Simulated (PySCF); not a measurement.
Gas-phase reaction: 3 SnH2 + SnCl4 + 6 H → 4 SnH3Cl

Energies from PySCF (xtb for GFN2), thermal terms from the rigid-rotor harmonic-oscillator model, ideal gas at 1 bar. † marks an energy on the PBE0/def2-TZVP geometry and frequencies; other levels use their own. CCSD(T) freezes the core. Open shells (unrestricted): H (multiplicity 2); the rest are closed-shell singlets. GFN2 has no spin-polarisation term. Sn: scalar-relativistic def2 core potential, no spin-orbit coupling. SnH2, SnH3Cl: computed as isolated molecules; such fragments, hydroxides, amides, oligomers or adducts are transient or little studied in the gas. CCSD(T) isn't extrapolated to the basis-set limit; its ΔH°(298 K) is -1503.2 kJ in def2-SVP and -1582.9 kJ in def2-TZVPP. The harmonic model lacks anharmonicity and excited electronic states, which grow with temperature; levels with a mode under 35 cm⁻¹ are left out. Soft modes under 120 cm⁻¹ make the harmonic entropy rough for SnCl4.

ΔH° and ΔS° at 298 K: BLYP/def2-TZVP† -1483 kJ, -640 J/K; CCSD(T)/def2-SVP† -1503 kJ, -640 J/K; CCSD(T)/def2-TZVPP† -1583 kJ, -640 J/K; GFN2-xTB -1466 kJ, -648 J/K.

Question: With the heat capacities included, give log10 K (1 bar) at 600, 1200, 1400, 1600, 2000 K from BLYP/def2-TZVP†, CCSD(T)/def2-SVP†, CCSD(T)/def2-TZVPP†, GFN2-xTB.

Answer: 
```json
[
 {"T (K)": "600", "BLYP/def2-TZVP†": "94.9", "CCSD(T)/def2-SVP†": "96.7", "CCSD(T)/def2-TZVPP†": "103.6", "GFN2-xTB": "93.1"},
 {"T (K)": "1200", "BLYP/def2-TZVP†": "29.3", "CCSD(T)/def2-SVP†": "30.2", "CCSD(T)/def2-TZVPP†": "33.7", "GFN2-xTB": "28.4"},
 {"T (K)": "1400", "BLYP/def2-TZVP†": "19.9", "CCSD(T)/def2-SVP†": "20.7", "CCSD(T)/def2-TZVPP†": "23.7", "GFN2-xTB": "19.2"},
 {"T (K)": "1600", "BLYP/def2-TZVP†": "12.9", "CCSD(T)/def2-SVP†": "13.5", "CCSD(T)/def2-TZVPP†": "16.1", "GFN2-xTB": "12.2"},
 {"T (K)": "2000", "BLYP/def2-TZVP†": "3.0", "CCSD(T)/def2-SVP†": "3.6", "CCSD(T)/def2-TZVPP†": "5.6", "GFN2-xTB": "2.5"}
]
```
